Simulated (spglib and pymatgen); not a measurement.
**GaAgTeSe: one structure**

Here is the system:

```yaml
crystal:
  lattice:
    - [-3.10179, 3.14647, 5.86531]
    - [3.10179, -3.14647, 5.86531]
    - [3.10179, 3.14647, -5.86531]
  atoms:
    - { symbol: Ga, position: [0.13423, 0.88423, 0.25000] }
    - { symbol: Ga, position: [0.36577, 0.61577, 0.75000] }
    - { symbol: Ag, position: [0.62965, 0.37965, 0.25000] }
    - { symbol: Ag, position: [0.87035, 0.12035, 0.75000] }
    - { symbol: Te, position: [0.25000, 0.51802, 0.26802] }
    - { symbol: Te, position: [0.75000, 0.98198, 0.23198] }
    - { symbol: Se, position: [0.46936, 0.25000, 0.71936] }
    - { symbol: Se, position: [0.03064, 0.75000, 0.78064] }
```

Question: Determine the space group and list the independent atoms.

Answer: Orthorhombic, point group 222, Pearson symbol oI16; the primitive cell holds 8 atoms. Sites, in one of the equivalent choices of origin:

Space group I2₁2₁2₁ (No. 24); a = 6.204 Å, b = 6.293 Å, c = 11.731 Å, α = β = γ = 90.00°

```json
[
 {"atom": "Ga", "site": "4c", "symmetry": "..2", "x": "0.0000", "y": "0.2500", "z": "0.1158"},
 {"atom": "Ag", "site": "4c", "symmetry": "..2", "x": "0.0000", "y": "0.2500", "z": "0.6203"},
 {"atom": "Te", "site": "4a", "symmetry": "2..", "x": "0.2320", "y": "0.5000", "z": "0.2500"},
 {"atom": "Se", "site": "4b", "symmetry": ".2.", "x": "0.2500", "y": "0.0306", "z": "0.0000"}
]
```

The structure is the DFT-relaxed one (GGA, GGA+U or r2SCAN) of Materials Project entry mp-1224853. Worked out with spglib and pymatgen to 0.01 Å.
